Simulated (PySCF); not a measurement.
Gas-phase reaction: 6 AlH2Cl + Al ⇌ 4 AlH3 + 3 AlCl2

Computed with PySCF (xtb for GFN2) and rigid-rotor harmonic-oscillator thermochemistry at 1 bar. † marks an energy on the PBE0/def2-TZVP geometry and frequencies; other levels use their own. MP2 freezes the core. 6-31G* has spherical d functions here. Open shells (unrestricted): Al (multiplicity 2, electronic degeneracy 6), AlCl2 (multiplicity 2); the rest are closed-shell singlets. GFN2 has no spin-polarisation term. Spin-orbit splitting is ignored; it lowers the true energy and changes the entropy of Al. B3LYP is the form with VWN-RPA correlation. AlH2Cl, AlH3: computed as isolated molecules; such fragments, hydroxides, amides, oligomers or adducts are transient or little studied in the gas. MP2 isn't extrapolated to the basis-set limit; its ΔH°(298 K) is 214.2 kJ in def2-SVP and 203.6 kJ in def2-TZVPP. The harmonic model lacks anharmonicity and excited electronic states, which grow with temperature; levels with a mode under 35 cm⁻¹ are left out.

```
level               ΔE electronic, kJ  ΔH°(298 K), kJ  ΔS°(298 K), J/K  ΔG°(1800 K), kJ
------------------  -----------------  --------------  ---------------  ---------------
B3LYP/6-31G*                      208             198               16              183
GFN2-xTB                          144             132               22              105
MP2/def2-SVP†                     223             214               15              201
PBE/def2-SVP                      198             188               17              171
PBE0/def2-SVP†                    208             199               15              186
ωB97M-V/def2-TZVP†                238             229               15              216
```
ΔH° is lowest at GFN2-xTB and highest at ωB97M-V/def2-TZVP†. No reference value is set beside these.
